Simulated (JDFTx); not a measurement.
| Item | Result |
|---|---|
| surface | Cd2Hg(001), Cd outermost, slab composition Cd4Hg2 |
| bulk | Cd2Hg, I4/mmm, lattice of mp-11299 (not re-optimised) |
| slab | 6 atoms in 6 planes, 1x1, 7.1 Å between the outermost planes |
| in-plane cell | 4.018 × 4.018 Å, 16.14 Å² |
| cell height | 23.1 Å |
| sampling | 6×6×1 k mesh, Fermi smearing 0.01 Ha, no spin polarisation |

Whether this polymorph is the ambient one wasn't checked.

Method: PBE, GBRV ultrasoft potentials, plane waves to 20/100 Ha, in a modified build of JDFTx. Vacuum. The outer atoms relax from bulk positions, keeping the cell's symmetry; the lattice is not PBE's own optimum in this code, and that strain can shift the moves by a few hundredths of an ångström. Input:

```
lattice \
  7.5930140551 0.0000000000 0.0000000000 \
  0.0000000000 7.5930140551 0.0000000000 \
  0.0000000000 0.0000000000 43.6526734789
coords-type Lattice
ion Cd 0.0000000000 0.0000000000 -0.1544676050 1
ion Cd 0.0000000000 0.0000000000 -0.0312843430 0
ion Cd 0.5000000000 0.5000000000 0.0312843430 0
ion Cd 0.5000000000 0.5000000000 0.1544676050 1
ion Hg 0.5000000000 0.5000000000 -0.0928759740 0
ion Hg 0.0000000000 0.0000000000 0.0928759740 0
ion-species pseudo/cd_pbe_v1.upf
ion-species pseudo/hg_pbe_v1.upf
elec-cutoff 20 100
elec-ex-corr gga-PBE
coulomb-interaction Slab 001
coulomb-truncation-embed 0 0 0
kpoint-folding 6 6 1
elec-smearing Fermi 0.01
lcao-params 10
elec-n-bands 48
electronic-scf nIterations 100 energyDiffThreshold 1e-07
ionic-minimize nIterations 10 energyDiffThreshold 1e-5 knormThreshold 4e-4
dump-name vac.$VAR
dump End State Ecomponents EigStats BandEigs Forces ElecDensity IonicPositions Fillings Kpoints Dtot
```

How far do the free atoms of the upper face move along the normal, and how much energy is released?

Cd (atom 4) 0.16 Å (positive: outward). The free energy falls by 0.049 eV per cell, 24 mJ/m².
